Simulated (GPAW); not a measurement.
# Calculated records

**A GW chain in GPAW: KCl (Pm-3m)**

It takes space group Pm-3m (No. 221, cubic). Conventional cell: a = 3.839 Å, b = 3.839 Å, c = 3.839 Å, α = 90.00°, β = 90.00°, γ = 90.00°. Nearest to K lie 8 Cl at 3.32 Å. Cl has 8 K at 3.32 Å nearest. Farther neighbours and most contacts between anions are not listed.

```
K Cl
1.0
     3.83920    0.00000    0.00000
     0.00000    3.83920    0.00000
     0.00000    0.00000    3.83920
K Cl
1 1
Cartesian
  0.0000 0.0000 0.0000
  1.9196 1.9196 1.9196
```

| Item | Value |
| --- | --- |
| method | DFT, LDA, plane waves, PAW (and 1 further level or step) |
| program | GPAW 26.7.0 |
| settings of one run | cutoff 450 eV, GPAW PAW setups 1.2.1 data release, 4×4×4 k-mesh, nbands 373 |
| cost | 4 runs, 57 s in all on 4 MPI ranks of Arm Neoverse V1, shared host (the runs of this entry) |
| notes | The cell and positions are those that the Materials Project relaxed with its own functionals (PBE, PBE+U or r2SCAN), kept fixed. This is not the form that KCl usually takes at ambient conditions. Bands and cutoff are finite, so the gap is not at the basis limit. The miss can reach some tenths of an eV and take either sign; the mesh is an error of its own. The 4×4×4 mesh is coarse for this cell, which bears on the long-range parts of exchange and screening. |
| LDA gap | 4.37 eV, indirect |
| G0W0 gap on the mesh | 7.23 eV |
| GW settings | 4×4×4 mesh, 168 bands, screening to 120 eV, Godby-Needs plasmon pole |
| known limits | not at the basis limit; coarse k mesh |

G0W0 moves the gap on the mesh from 4.37 eV to 7.23 eV (+2.86 eV), with Z of 0.81 and 0.87 at the edges. Only 2 of the mesh's irreducible points were corrected, so a valley elsewhere could overtake.

[Paths, hosts, dates, memory and timing lines, banners, echoed tables and standing remarks are left out of the program output.]

[Logs are printed without paths, hosts, clocks, repeated set-up lines and the standing remarks that a program may print on its own settings, such as how far it seeks lower states.]

[Runs of the session that timed out or met a known fault of the program may be left out.]

[Hosts, paths, dates, database ids (printed as entryN), source tags and the programs' standing remarks are cut or masked in the printed files.]
